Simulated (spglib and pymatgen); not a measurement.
# TbTlPd structure problem

A powder of TbTlPd is hexagonal.

Simulated powder pattern, Ag Kα, λ = 0.560885 Å (kinematic, ideal powder, no thermal factors, no anomalous dispersion; the 18 strongest lines at most, above 1 %, up to 2θ = 30°):

| 2θ (°) | I/Imax (%) |
|---|---|
| 11.85 | 100 |
| 12.60 | 48 |
| 12.77 | 61 |
| 14.30 | 42 |
| 15.22 | 23 |
| 17.04 | 21 |
| 17.20 | 11 |
| 18.61 | 7.6 |
| 19.21 | 11 |
| 20.94 | 7.2 |
| 21.25 | 24 |
| 22.31 | 24 |
| 22.53 | 38 |
| 24.31 | 8.0 |
| 25.36 | 7.9 |
| 25.44 | 9.4 |
| 27.02 | 10 |
| 28.07 | 12 |

**Question.** What lattice and cell parameters give these lines?

**Answer.** Centring P, a = b = 7.8072 Å, c = 3.7855 Å, α = β = 90.00°, γ = 120.00°. Lines: 11.85° (1 1 -2 1), 12.60° (2 1 -3 0), 12.77° (2 0 -2 1), 14.30° (3 0 -3 0), 15.22° (2 1 -3 1), 17.04° (0002), 17.20° (3 1 -4 0), 18.61° (2 2 -4 1), 19.21° (3 1 -4 1), 20.94° (4 0 -4 1), 21.25° (2 1 -3 2), 22.31° (3 0 -3 2), 22.53° (3 2 -5 1), 24.31° (3 1 -4 2), 25.36° (4 2 -6 0), 25.44° (5 0 -5 1), 27.02° (1 1 -2 3), 28.07° (5 1 -6 1). The structure behind the pattern has space group P-62m (No. 189); the lines alone need not fix it.

The structure is the DFT-relaxed one (GGA, GGA+U or r2SCAN) of Materials Project entry mp-30837. By spglib and pymatgen, symprec 0.01 Å.
